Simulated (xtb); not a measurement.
C₂H₃BF₂O, SMILES B1(F)OC[C@H]1F. All values are semi-empirical tight-binding results from xtb (GFN2-xTB unless named), good for trends rather than for accurate numbers. Geometry optimised at GFN2-xTB. The structure was generated by enumeration; whether it is a known compound was not checked.

Optimised geometry:

Bond lengths (Å): F1–B2 1.310, B2–O3 1.354, B2–C5 1.611, O3–C4 1.441, C4–C5 1.545, C4–H7 1.089, C4–H8 1.090, C5–F6 1.376, C5–H9 1.094. Bond angles (°): F1–B2–O3 126.8, F1–B2–C5 139.5, O3–B2–C5 93.7, B2–O3–C4 92.9, O3–C4–C5 93.2, O3–C4–H7 110.8, O3–C4–H8 110.5, C5–C4–H7 116.3, C5–C4–H8 113.6, H7–C4–H8 111.1, B2–C5–C4 79.9, B2–C5–F6 121.8, B2–C5–H9 118.8, C4–C5–F6 114.2, C4–C5–H9 113.6, F6–C5–H9 106.5.
Charge 0, spin multiplicity 1.

Question: Estimate the properties. (An estimate is asked for; the answer gives what the named calculation found.)

Answer: 
* **orbital gap**: 5.56 eV
* **dipole moment**: 2.41 D
* **zero-point energy**: 35.4 kcal/mol
* **G − E(el) at 298.15 K (modified RRHO)**: 17.1 kcal/mol
* **static polarisability (D4 model)**: 40.0 bohr³
* **solvation energy, GFN2-xTB/ALPB(water)**: -2.3 kcal/mol
* **solvation energy, GFN2-xTB/ALPB(octanol)**: -2.5 kcal/mol

Question: Give the IR lines (harmonic; lines under 4 % of the strongest left out, lines within 3 cm⁻¹ merged). (An estimate is asked for; the answer gives what the named calculation found.)

Answer: ν (cm⁻¹): 313 (w), 571 (m), 1006 (w), 1037 (w), 1097 (w), 1110 (w), 1133 (w), 1149 (m), 1241 (w), 1411 (vs), 1447 (m), 2945 (w), 2992 (w) (against the strongest line: vs over 80 %, s over 45 %, m over 15 %, w over 4 %, vw less)

Question: Give the atomic charges and the Wiberg bond orders between heavy atoms. (An estimate is asked for; the answer gives what the named calculation found.)

Answer: charges (e) F1 -0.23, B2 0.49, O3 -0.31, C4 0.05, C5 0.04, F6 -0.24, H7 0.07, H8 0.08, H9 0.06. Bond orders F1–B2 1.10, B2–O3 1.24, O3–C4 0.95, B2–C5 0.93, C4–C5 0.98, C5–F6 0.94.
